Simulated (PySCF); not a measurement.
Gas-phase reaction: 4 F2 + 5 C2H4 = 2 CF4 + 2 C4H10 (isobutane)

Energies from PySCF, thermal terms from the rigid-rotor harmonic-oscillator model, ideal gas at 1 bar. 'Table' is the NASA 1993 thermochemical table (part measured, part estimated). † marks an energy on the PBE0/def2-TZVP geometry and frequencies; other levels use their own. MP2 freezes the core. 6-31G* has spherical d functions here. All species are closed-shell singlets. B3LYP is the form with VWN-RPA correlation. MP2 isn't extrapolated to the basis-set limit.

Levels: a) ωB97M-V/def2-TZVP†; b) B3LYP/def2-TZVP†; c) MP2/def2-TZVPP†; d) B3LYP/6-31G*; e) PBE0/def2-SVP†.

Order the levels by the distance of their ΔH°(298 K) from the table for this reaction, closest first.

d (-24 kJ), a (-53 kJ), b (+93 kJ), c (-144 kJ), e (-223 kJ)

The table gives -2399 kJ. The order holds for this reaction alone, and for the 1993 entries, some of which have been revised since.
